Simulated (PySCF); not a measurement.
Gas-phase reaction: GeCl2 + 2 GeH3Cl → 2 GeH2Cl2 + GeH2

Method: PySCF energies plus ideal-gas RRHO corrections (1 bar). † marks an energy on the PBE0/def2-TZVP geometry and frequencies; other levels use their own. MP2 freezes the core. All species are closed-shell singlets. Ge: all electrons, no relativistic terms. GeH2: computed as isolated molecules; such fragments, hydroxides, amides, oligomers or adducts are transient or little studied in the gas. MP2 isn't extrapolated to the basis-set limit; its ΔH°(298 K) is 104.3 kJ in def2-SVP and 113.1 kJ in def2-TZVPP. The harmonic model lacks anharmonicity and excited electronic states, which grow with temperature; levels with a mode under 35 cm⁻¹ are left out.

```json
[
 {"level": "HF/def2-TZVP†", "ΔE electronic, kJ": "104", "ΔH°(298 K), kJ": "98", "ΔS°(298 K), J/K": "-1", "ΔG°(1800 K), kJ": "93"},
 {"level": "MP2/def2-TZVPP†", "ΔE electronic, kJ": "119", "ΔH°(298 K), kJ": "113", "ΔS°(298 K), J/K": "-1", "ΔG°(1800 K), kJ": "108"},
 {"level": "PBE/def2-SVP", "ΔE electronic, kJ": "136", "ΔH°(298 K), kJ": "130", "ΔS°(298 K), J/K": "-1", "ΔG°(1800 K), kJ": "124"},
 {"level": "PBE0/def2-QZVP†", "ΔE electronic, kJ": "128", "ΔH°(298 K), kJ": "122", "ΔS°(298 K), J/K": "-1", "ΔG°(1800 K), kJ": "117"},
 {"level": "PBE0/def2-SVP†", "ΔE electronic, kJ": "126", "ΔH°(298 K), kJ": "120", "ΔS°(298 K), J/K": "-1", "ΔG°(1800 K), kJ": "115"},
 {"level": "PBE0/def2-TZVP", "ΔE electronic, kJ": "127", "ΔH°(298 K), kJ": "121", "ΔS°(298 K), J/K": "-1", "ΔG°(1800 K), kJ": "116"},
 {"level": "r2SCAN/def2-TZVP†", "ΔE electronic, kJ": "131", "ΔH°(298 K), kJ": "125", "ΔS°(298 K), J/K": "-1", "ΔG°(1800 K), kJ": "121"}
]
```
ΔH° is lowest at HF/def2-TZVP† and highest at PBE/def2-SVP. No reference value is set beside these.
